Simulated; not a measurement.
Spin states of [silacyclobutane]+, started from a rough parent molecule geometry. Each multiplicity (2, 4) was relaxed separately from this start (or a copy with other small noise):

```xyz
12

C      0.7148     0.2874     0.7809
C      0.7875    -0.8257    -0.2938
Si    -1.0039    -0.4480    -0.8654
C     -0.5666     0.9962     0.3117
H      1.6009     0.9455     0.7942
H      0.6021    -0.1603     1.8218
H      1.6088    -0.6363    -1.0449
H      1.0541    -1.7948     0.0937
H     -1.9534    -1.3674    -0.3085
H     -1.2226    -0.1462    -2.2439
H     -0.3627     1.9454    -0.1936
H     -1.2591     1.2043     1.1478
```

Charge 1. Energies are electronic, without zero-point terms. Only these multiplicities were tried. The multiplicity alone is fixed; the spatial state is the one that the search reached.

Q: What spin state does PBE0/def2-TZVP (unrestricted) prefer here?

A: Doublet < quartet. The doublet lies lowest; the quartet follows 76.6 kcal/mol above it.

```tsv
state	ΔE (kcal/mol)	<S²>	point group	bonding	Hessian
doublet	0.0	0.75	C1	same bonds	minimum
quartet	76.6	3.76	C1	lost Si–C (bonds: 2 C–C, 6 C–H, 1 C–Si, 2 H–Si)	minimum
```

- doublet: Bonds (Å): C1–C2 1.578, C1–C4 1.495, C1–H5 1.089, C1–H6 1.102, C2–Si3 1.833, C2–H7 1.088, C2–H8 1.090, Si3–C4 2.198 (the first ones only); angles (°): C2–C1–C4 108.6, C2–C1–H5 110.6, C2–C1–H6 108.5, C4–C1–H5 111.1, C4–C1–H6 108.5, H5–C1–H6 109.5, C1–C2–Si3 89.3, C1–C2–H7 111.9 (the first ones only).
- quartet: Bonds (Å): C1–C2 1.473, C1–C4 1.481, C1–H5 1.123, C1–H6 1.095, C2–Si3 2.178, C2–H7 1.097, C2–H8 1.095, Si3–H9 1.488 (the first ones only); angles (°): C2–C1–C4 115.8, C2–C1–H5 102.3, C2–C1–H6 111.0, C4–C1–H5 110.3, C4–C1–H6 113.4, H5–C1–H6 102.6, C1–C2–Si3 115.3, C1–C2–H7 117.4 (the first ones only).
